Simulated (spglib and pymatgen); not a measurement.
Al(MoS2)4: one structure

This cell was written in a non-standard basis with a shifted origin.

```
Al(MoS2)4
1.0
   -4.07093     4.29228     3.56704
    1.79493     1.49369    -6.57740
   -2.50226    -6.09783    -2.06763
Al Mo S
1 4 8
Direct
  0.85719   0.87529   0.37118
  0.64955   0.06453   0.76806
  0.05233   0.47286   0.77361
  0.64955   0.47841   0.76806
  0.06343   0.47841   0.18194
  0.12071   0.77660   0.00897
  0.12218   0.73773   0.50874
  0.58161   0.23750   0.46987
  0.12218   0.27784   0.50874
  0.12071   0.23750   0.00897
  0.58206   0.73773   0.96863
  0.59171   0.24255   0.00392
  0.58529   0.73934   0.50713
```

**Question.** What is the symmetry of this crystal? Give space group, standard cell and sites.

**Answer.** Trigonal, point group 3m, Pearson symbol hR13; the primitive cell holds 13 atoms. Sites, in one of the equivalent choices of origin:

Space group R3m, hexagonal axes (No. 160); a = b = 6.9796 Å, c = 16.8325 Å, α = β = 90.00°, γ = 120.00°

```
atom  site  symmetry       x       y       z
----  ----  --------  ------  ------  ------
Al      3a        3m  0.0000  0.0000  0.9976
Mo      9b        .m  0.0574  0.5287  0.1294
Mo      3a        3m  0.0000  0.0000  0.5951
S       3a        3m  0.0000  0.0000  0.3648
S       9b        .m  0.1536  0.3073  0.2061
S       9b        .m  0.3601  0.1800  0.0400
S       3a        3m  0.0000  0.0000  0.8616
```

Coordinates from mp-554868 of the Materials Project (computed, not measured). By spglib and pymatgen, symprec 0.01 Å.
